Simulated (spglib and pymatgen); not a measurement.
## Nd3TaO7 in Cmcm

Space group Cmcm (No. 63); a = 7.6399 Å, b = 10.8675 Å, c = 7.6991 Å, α = β = γ = 90.00°

```
atom  site  symmetry       x       y       z
----  ----  --------  ------  ------  ------
Nd      4b     2/m..  0.0000  0.5000  0.0000
Nd      8g       ..m  0.2674  0.2682  0.2500
Ta      4a     2/m..  0.0000  0.0000  0.0000
O       4c       m2m  0.0000  0.0574  0.7500
O       4c       m2m  0.0000  0.6345  0.2500
O       4c       m2m  0.0000  0.3705  0.2500
O      16h         1  0.1913  0.1220  0.0295
```

Problem. Expand the sites to the full conventional cell.

Solution. 44 atoms, in fractional coordinates:

```tsv
atom	x	y	z
Nd	0.0000	0.5000	0.0000
Nd	0.0000	0.5000	0.5000
Nd	0.5000	0.0000	0.0000
Nd	0.5000	0.0000	0.5000
Nd	0.2326	0.2318	0.7500
Nd	0.2326	0.7682	0.2500
Nd	0.2674	0.2682	0.2500
Nd	0.2674	0.7318	0.7500
Nd	0.7326	0.2682	0.2500
Nd	0.7326	0.7318	0.7500
Nd	0.7674	0.2318	0.7500
Nd	0.7674	0.7682	0.2500
Ta	0.0000	0.0000	0.0000
Ta	0.0000	0.0000	0.5000
Ta	0.5000	0.5000	0.0000
Ta	0.5000	0.5000	0.5000
O	0.0000	0.0574	0.7500
O	0.0000	0.9426	0.2500
O	0.5000	0.4426	0.2500
O	0.5000	0.5574	0.7500
O	0.0000	0.3655	0.7500
O	0.0000	0.6345	0.2500
O	0.5000	0.1345	0.2500
O	0.5000	0.8655	0.7500
O	0.0000	0.3705	0.2500
O	0.0000	0.6295	0.7500
O	0.5000	0.1295	0.7500
O	0.5000	0.8705	0.2500
O	0.1913	0.1220	0.0295
O	0.1913	0.1220	0.4705
O	0.1913	0.8780	0.5295
O	0.1913	0.8780	0.9705
O	0.3087	0.3780	0.5295
O	0.3087	0.3780	0.9705
O	0.3087	0.6220	0.0295
O	0.3087	0.6220	0.4705
O	0.6913	0.3780	0.5295
O	0.6913	0.3780	0.9705
O	0.6913	0.6220	0.0295
O	0.6913	0.6220	0.4705
O	0.8087	0.1220	0.0295
O	0.8087	0.1220	0.4705
O	0.8087	0.8780	0.5295
O	0.8087	0.8780	0.9705
```

Coordinates from mp-31417 of the Materials Project (computed, not measured). By spglib and pymatgen, symprec 0.01 Å.
